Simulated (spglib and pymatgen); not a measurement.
**V$_{6}$O$_{13}$ in Fmmm**

```cif
data_O52V24
_chemical_formula_sum 'V24 O52'
_space_group_name_H-M_alt 'Fmmm'
_space_group_IT_number 69
_space_group_name_Hall '-F 2 2'
_cell_length_a 3.76531
_cell_length_b 12.02098
_cell_length_c 20.10087
_cell_angle_alpha 90.000
_cell_angle_beta 90.000
_cell_angle_gamma 90.000
loop_
_space_group_symop_operation_xyz
  'x, y, z'
  '-x, -y, -z'
  '-x, -y, z'
  'x, y, -z'
  'x, -y, -z'
  '-x, y, z'
  '-x, y, -z'
  'x, -y, z'
  'x, y+1/2, z+1/2'
  '-x, -y+1/2, -z+1/2'
  '-x, -y+1/2, z+1/2'
  'x, y+1/2, -z+1/2'
  'x, -y+1/2, -z+1/2'
  '-x, y+1/2, z+1/2'
  '-x, y+1/2, -z+1/2'
  'x, -y+1/2, z+1/2'
  'x+1/2, y, z+1/2'
  '-x+1/2, -y, -z+1/2'
  '-x+1/2, -y, z+1/2'
  'x+1/2, y, -z+1/2'
  'x+1/2, -y, -z+1/2'
  '-x+1/2, y, z+1/2'
  '-x+1/2, y, -z+1/2'
  'x+1/2, -y, z+1/2'
  'x+1/2, y+1/2, z'
  '-x+1/2, -y+1/2, -z'
  '-x+1/2, -y+1/2, z'
  'x+1/2, y+1/2, -z'
  'x+1/2, -y+1/2, -z'
  '-x+1/2, y+1/2, z'
  '-x+1/2, y+1/2, -z'
  'x+1/2, -y+1/2, z'
loop_
_atom_site_label
_atom_site_type_symbol
_atom_site_symmetry_multiplicity
_atom_site_Wyckoff_symbol
_atom_site_fract_x
_atom_site_fract_y
_atom_site_fract_z
_atom_site_occupancy
V1 V 16 m 0.00000 0.14780 0.18299 1
V2 V 8 h 0.00000 0.14936 0.00000 1
O1 O 16 m 0.00000 0.15212 0.09919 1
O2 O 8 h 0.00000 0.32025 0.00000 1
O3 O 16 m 0.00000 0.17753 0.29778 1
O4 O 8 i 0.00000 0.00000 0.19769 1
O5 O 4 a 0.00000 0.00000 0.00000 1
```

Task: Do the factor-group analysis of the Γ-point phonons.

Result: Point group mmm, 19 atoms in the primitive cell, 57 modes. Γ = 9Ag + 5B1g + 4B2g + 9B3g + 3Au + 10B1u + 10B2u + 7B3u. Acoustic: B1u + B2u + B3u. IR active: 9B1u + 9B2u + 6B3u. Raman active: 9Ag + 5B1g + 4B2g + 9B3g. Silent: 3Au. (Labels as in phonopy's character tables, standard setting.)

Structure: Materials Project mp-554064, relaxed with DFT. Analysis: spglib and pymatgen, 0.01 Å.
